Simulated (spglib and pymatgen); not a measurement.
Consider the following.

```
CELL_PARAMETERS angstrom
      4.19636     0.00000     0.00000
     -2.09818     3.63415     0.00000
      0.00000     0.00000     6.87025
ATOMIC_POSITIONS crystal
  Hg 0.66667 0.33333 0.50012
  Hg 0.33333 0.66667 0.00012
  S  0.66667 0.33333 0.87488
  S  0.33333 0.66667 0.37488
```

Q: Find the space group, the conventional cell and the occupied Wyckoff positions.

A: Hexagonal, point group 6mm, Pearson symbol hP4, wurtzite structure; the primitive cell holds 4 atoms. Sites, in one of the equivalent choices of origin:

Space group P6₃mc (No. 186); a = b = 4.196 Å, c = 6.870 Å, α = β = 90.00°, γ = 120.00°

```tsv
atom	site	symmetry	x	y	z
Hg	2b	3m.	0.3333	0.6667	0.0001
S	2b	3m.	0.3333	0.6667	0.3749
```

Structure: Materials Project mp-973676, relaxed with DFT. Analysis: spglib and pymatgen, 0.01 Å.
